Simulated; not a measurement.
We look at the formation energy of GaP (wurtzite, P6₃mc) from the elements. Reaction: P (black phosphorus) + Ga (Cmce) → GaP (wurtzite). Negative: the products are lower in energy. The value is per atom of the solid.

GaP (wurtzite, P6₃mc), 4 atoms in the cell, strained: lattice held at the given values; this is a cell whose start was taken from, or built on, an entry of a structure database, and that this text hasn't matched to a measured one, k-point mesh 9×9×5 on the run's own vectors.
```
CELL_PARAMETERS angstrom
      3.84172     0.00000     0.00000
     -1.92086     3.32703     0.00000
      0.00000     0.00000     6.33293
ATOMIC_POSITIONS crystal
  Ga 0.66667 0.33333 0.50005
  Ga 0.33333 0.66667 0.00005
  P  0.66667 0.33333 0.87395
  P  0.33333 0.66667 0.37395
```

P (black phosphorus, Cmce), 4 atoms in the cell, k-point mesh 10×8×10 on the run's own vectors. Conventional cell: a = 3.3227 Å, b = 10.1944 Å, c = 4.1607 Å, α = β = γ = 90.00°.

Ga (Cmce), 4 atoms in the cell, k-point mesh 16×16×14 on the run's own vectors. Conventional cell: a = 4.512 Å, b = 7.630 Å, c = 4.507 Å, α = 90.00°, β = 90.00°, γ = 90.00°.

Plane-wave PAW calculations with the program, its default PAW set, cutoff 420 eV, 500 eV for r2SCAN. The structures are at rest with PBE+D3(BJ), within the held lattices; other levels are single points on them. HSE06 runs on coarser k-point meshes, mended by the PBE difference between the two meshes. Some cells are metallic or hold partly filled levels, where a hybrid on a coarse mesh is less sure. Neutral cells; Fermi-Dirac smearing of at most 0.10 eV in the solids, energies taken to zero width. The lattices are those relaxed with PBE+D3(BJ) or held as stated, so at other levels the solids can be strained, which adds to the spread. A dispersion term (D3(BJ), or D4 for r2SCAN) was computed beside these levels and is taken off wherever the name lacks it. The PAW files were made for PBE and serve at the other functionals too. Space groups of crystals are read within 0.01 Å. Nuclei at rest; no vibrational terms.

Q: What value does r2SCAN give?

A: -0.54 eV/atom, for P (black phosphorus) + Ga (Cmce) → GaP (wurtzite).

Q: List the value at the remaining levels and say how far they part.

A: 
| Functional | value (eV/atom) | less r2SCAN |
|---|---|---|
| PBE | -0.44 | 0.10 |
| PBE+D3(BJ) | -0.40 | 0.14 |
| HSE06 | -0.53 | 0.01 |

The levels shown span 0.14 eV/atom, from r2SCAN (-0.54) to PBE+D3(BJ) (-0.40).
